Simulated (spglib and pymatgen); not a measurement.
Space group I4mm (No. 107); a = 4.0779 Å, b = 4.0779 Å, c = 9.9440 Å, α = 90.00°, β = 90.00°, γ = 90.00°

```
atom  site  symmetry       x       y       z
----  ----  --------  ------  ------  ------
Eu      2a       4mm  0.0000  0.0000  0.9990
Si      2a       4mm  0.0000  0.0000  0.3636
Ni      4b      2mm.  0.0000  0.5000  0.2545
Ge      2a       4mm  0.0000  0.0000  0.6283
```

All Si atoms are moved by 0.15 Å along [111], the rest is kept.

Give the symmetry of the changed crystal and its independent sites.

Monoclinic, point group m (order 2, from 8), Pearson symbol mS10. (No energy is implied.) Sites in one of the equivalent settings:

Space group Cm (No. 8); a = b = 5.767 Å, c = 5.748 Å, α = γ = 90.00°, β = 120.11°

```csv
atom,site,symmetry,x,y,z
Eu,2a,m,0.0010,0.0000,0.0020
Si,2a,m,0.1364,0.5000,0.2467
Ni,4b,1,0.4955,0.2500,0.4909
Ge,2a,m,0.3717,0.0000,0.7433
```

Structure: Materials Project mp-1225155, relaxed with DFT. (spglib and pymatgen; tolerance 0.01 Å.)
